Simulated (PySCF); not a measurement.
Stepwise substitution at one centre (Ge Br-OCH3). Gas-phase values, no solvent. One relaxed conformer stands for each flexible species; it need not be the lowest. Strings in code marks are SMILES.

The S1–T1 gap (TDA) from two functionals at the same geometries (PBE0-D3(BJ)/def2-SVP), both in PySCF: PBE-D3(BJ)/def2-TZVP and ωB97X-D3(BJ)/def2-TZVP. Excitations are Tamm–Dancoff values on a coarser integration grid. The basis has no diffuse functions, so Rydberg states are missing or too high.

```json
[
 {"species": "1 of 4 Br replaced by OCH3 (`C[O][Ge]([Br])([Br])[Br]` (C–O–Ge–Br torsion 60°))", "ωB97X-D3(BJ)/def2-TZVP (eV)": "0.45"},
 {"species": "2 of 4 Br replaced by OCH3 (`[Br][Ge]([O]C)([O]C)[Br]` (C–O–Ge–Br torsion -179°, Br–Ge–O–C torsion 63°))", "ωB97X-D3(BJ)/def2-TZVP (eV)": "0.52"},
 {"species": "3 of 4 Br replaced by OCH3 (`C[O][Ge]([Br])([O]C)[O]C`)", "ωB97X-D3(BJ)/def2-TZVP (eV)": "0.52"},
 {"species": "4 of 4 Br replaced by OCH3 (`[O](C)[Ge]([O]C)([O]C)[O]C`)", "ωB97X-D3(BJ)/def2-TZVP (eV)": "0.52"}
]
```

Task: What does PBE-D3(BJ)/def2-TZVP give for each?

Result: 
- 1 of 4 Br replaced by OCH3 (`C[O][Ge]([Br])([Br])[Br]` (C–O–Ge–Br torsion 60°)): 0.21
- 2 of 4 Br replaced by OCH3 (`[Br][Ge]([O]C)([O]C)[Br]` (C–O–Ge–Br torsion -179°, Br–Ge–O–C torsion 63°)): 0.23
- 3 of 4 Br replaced by OCH3 (`C[O][Ge]([Br])([O]C)[O]C`): 0.27
- 4 of 4 Br replaced by OCH3 (`[O](C)[Ge]([O]C)([O]C)[O]C`): 0.31
Over these rows, drawn at random from the members with no instability flagged (it was tested for open shells, ions and some series alone), PBE minus ωB97X-D3(BJ): mean -0.25 eV, from -0.29 eV to -0.21 eV.
